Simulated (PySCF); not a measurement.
Gas-phase reaction: 5 SiH3 + 3 C3H4 (propyne) + CH3 = 5 vinylsilane

Computed with PySCF and rigid-rotor harmonic-oscillator thermochemistry at 1 bar. † marks an energy on the PBE0/def2-TZVP geometry and frequencies; other levels use their own. MP2 and CCSD(T) freeze the core. Open shells (unrestricted): SiH3 (multiplicity 2), CH3 (multiplicity 2); the rest are closed-shell singlets. B3LYP is the form with VWN-RPA correlation. MP2 isn't extrapolated to the basis-set limit. CCSD(T) isn't extrapolated to the basis-set limit.

```csv
level,"ΔH°(298 K), kJ"
B3LYP/def2-TZVP†,-1141
CCSD(T)/def2-SVP†,-1145
M06-2X/def2-TZVP†,?
MP2/def2-SVP†,?
PBE/def2-SVP,-1168
PBE0/def2-QZVP†,-1171
PBE0/def2-SVP†,?
LDA/def2-TZVP†,-1336
ωB97M-V/def2-TZVP†,?
```

Problem. Some entries are withheld; supply them.

Solution. 
- M06-2X/def2-TZVP†, ΔH°(298 K), kJ: -1175
- MP2/def2-SVP†, ΔH°(298 K), kJ: -1125
- PBE0/def2-SVP†, ΔH°(298 K), kJ: -1177
- ωB97M-V/def2-TZVP†, ΔH°(298 K), kJ: -1251
